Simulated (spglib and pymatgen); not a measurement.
Space group Pnma (No. 62); a = 17.4716 Å, b = 3.8910 Å, c = 3.9373 Å, α = β = γ = 90.00°

| atom | site | symmetry | x | y | z |
|---|---|---|---|---|---|
| Dy | 4c | .m. | 0.3602 | 0.2500 | 0.2685 |
| As | 4c | .m. | 0.0021 | 0.7500 | 0.2910 |
| Se | 4c | .m. | 0.1874 | 0.2500 | 0.2657 |

Q: Which lines does a powder of this crystal give with Co Kα radiation (λ = 1.79026 Å)?

A: Simulated powder pattern, Co Kα, λ = 1.79026 Å (kinematic, ideal powder, no thermal factors, no anomalous dispersion; the 30 strongest lines at most, above 1 %, up to 2θ = 90°):

| 2θ (°) | d (Å) | I/Imax (%) | hkl |
|---|---|---|---|
| 23.65 | 4.368 | 13 | (400) |
| 28.88 | 3.590 | 31 | (201) |
| 29.17 | 3.554 | 33 | (210) |
| 35.81 | 2.912 | 44 | (600) |
| 37.74 | 2.768 | 44 | (011) |
| 39.67 | 2.638 | 72 | (211) |
| 44.96 | 2.341 | 39 | (601) |
| 45.03 | 2.338 | 100 | (411) |
| 45.16 | 2.331 | 34 | (610) |
| 48.39 | 2.184 | 5.5 | (800) |
| 53.00 | 2.006 | 5.6 | (611) |
| 54.09 | 1.969 | 27 | (002) |
| 54.79 | 1.945 | 29 | (020) |
| 55.90 | 1.910 | 5.4 | (801) |
| 56.07 | 1.904 | 7.3 | (810) |
| 62.64 | 1.722 | 8.0 | (212) |
| 63.11 | 1.710 | 7.7 | (221) |
| 66.58 | 1.631 | 13 | (602) |
| 67.19 | 1.618 | 15 | (620) |
| 68.18 | 1.597 | 6.1 | (10 0 1) |
| 68.34 | 1.594 | 7.9 | (10 1 0) |
| 73.04 | 1.504 | 17 | (612) |
| 73.49 | 1.496 | 19 | (621) |
| 74.59 | 1.477 | 10 | (10 1 1) |
| 80.61 | 1.384 | 18 | (022) |
| 81.68 | 1.369 | 4.8 | (812) |
| 81.91 | 1.366 | 10 | (12 0 1) |
| 82.06 | 1.364 | 8.4 | (12 1 0) |
| 82.11 | 1.363 | 3.8 | (821) |
| 88.00 | 1.289 | 6.6 | (12 1 1) |

Coordinates from mp-1102952 of the Materials Project (computed, not measured). (spglib and pymatgen; tolerance 0.01 Å.)
